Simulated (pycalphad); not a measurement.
Computed with pycalphad from the COST 507 light-alloy database (1999), at 1 atm. The data set is of 1999 and partly superseded. Amounts are mole fractions of atoms.

Compare equilibrium and Scheil-Gulliver solidification of Al-16.41Sn-9.117Zn (wt.%).

Both start at the liquidus, 893 K. In full equilibrium the last liquid goes at 474 K (range 419 K), and at 460 K the alloy holds fcc + bct (Sn). With no diffusion in the solid (Scheil-Gulliver, steps of 2 K) the liquid lasts to an invariant point at 471 K (range 422 K), where the last 0.05 of it freezes; the solid then holds fcc 0.93, bct (Sn) 0.04, hcp (Zn) 0.02.

```tsv
last step ahead of the change, T (K)	liquid left there	liquid composition there (wt.%)	solids forming below it
893	1.00	16.4 Sn, 9.1 Zn	fcc
544	0.07	78.1 Sn, 20.8 Zn	fcc + hcp (Zn)
471	0.05	91.8 Sn, 7.9 Zn	bct (Sn) + fcc + hcp (Zn)
```
Solids once formed stay as they are in this model, so peritectic reactions do not proceed; the changes are located to one step.
